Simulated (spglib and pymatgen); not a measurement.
# Pr(SiPt)$_{2}$: one structure

A powder of Pr(SiPt)2 is tetragonal.

Simulated powder pattern, Cu Kα, λ = 1.54184 Å (kinematic, ideal powder, no thermal factors, no anomalous dispersion; the 18 strongest lines at most, above 1 %, up to 2θ = 90°):

```
2θ (°)  I/Imax (%)
------  ----------
17.93           27
22.72          9.8
29.65          9.7
34.38           12
34.86          100
36.31           18
42.42           35
46.40           10
47.55           14
50.87          4.0
55.70          5.7
57.04           20
61.55           12
64.39           17
64.67          3.9
72.73           24
73.61          9.4
81.30          6.3
```

Task: What lattice and cell parameters give these lines?

Result: Centring I, a = b = 4.262 Å, c = 9.896 Å, α = β = γ = 90.00°. Lines: 17.93° (002), 22.72° (101), 29.65° (110), 34.38° (103), 34.86° (112), 36.31° (004), 42.42° (200), 46.40° (202), 47.55° (114), 50.87° (105), 55.70° (213), 57.04° (204), 61.55° (220), 64.39° (116), 64.67° (222), 72.73° (312), 73.61° (224), 81.30° (314). The structure behind the pattern has space group I4/mmm (No. 139); the lines alone need not fix it.

Structure: Materials Project mp-567338, relaxed with DFT. Worked out with spglib and pymatgen to 0.01 Å.
